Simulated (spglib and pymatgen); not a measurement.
Simulated powder pattern, Co Kα, λ = 1.79026 Å (kinematic, ideal powder, no thermal factors, no anomalous dispersion; the 14 strongest lines at most, above 1 %, up to 2θ = 90°):

| 2θ (°) | I/Imax (%) |
|---|---|
| 15.93 | 29 |
| 22.90 | 22 |
| 27.51 | 59 |
| 27.76 | 25 |
| 31.50 | 43 |
| 32.48 | 41 |
| 33.10 | 56 |
| 33.43 | 100 |
| 34.65 | 24 |
| 36.88 | 27 |
| 38.15 | 52 |
| 52.27 | 27 |
| 52.69 | 22 |
| 53.98 | 33 |

### Question
Which structure gives this pattern?
A) Eu(BiS2)2, Pnma (No. 62), a = 11.6519 Å, b = 4.0749 Å, c = 14.5890 Å, α = β = γ = 90.00°
B) Ta3(CuS3)2, Cmc2₁ (No. 36), a = 3.3617 Å, b = 17.4385 Å, c = 13.0074 Å, α = β = γ = 90.00°
C) CsCuS4, P2₁2₁2₁ (No. 19), a = 5.2330 Å, b = 8.9337 Å, c = 13.7577 Å, α = β = γ = 90.00°
D) Cu4Bi7S12, C2/m (No. 12), a = 18.4708 Å, b = 3.9450 Å, c = 15.2235 Å, α = γ = 90.00°, β = 102.49°

### Answer
D, Cu4Bi7S12, C2/m (No. 12), a = 18.4708 Å, b = 3.9450 Å, c = 15.2235 Å, α = γ = 90.00°, β = 102.49°

Other candidates: Eu(BiS2)2, DFT-relaxed, Materials Project mp-1192923; CsCuS4, DFT-relaxed, Materials Project mp-18003; Ta3(CuS3)2, DFT-relaxed, Materials Project mp-1218053.

Structure: Materials Project mp-541149, relaxed with DFT. By spglib and pymatgen, symprec 0.01 Å.
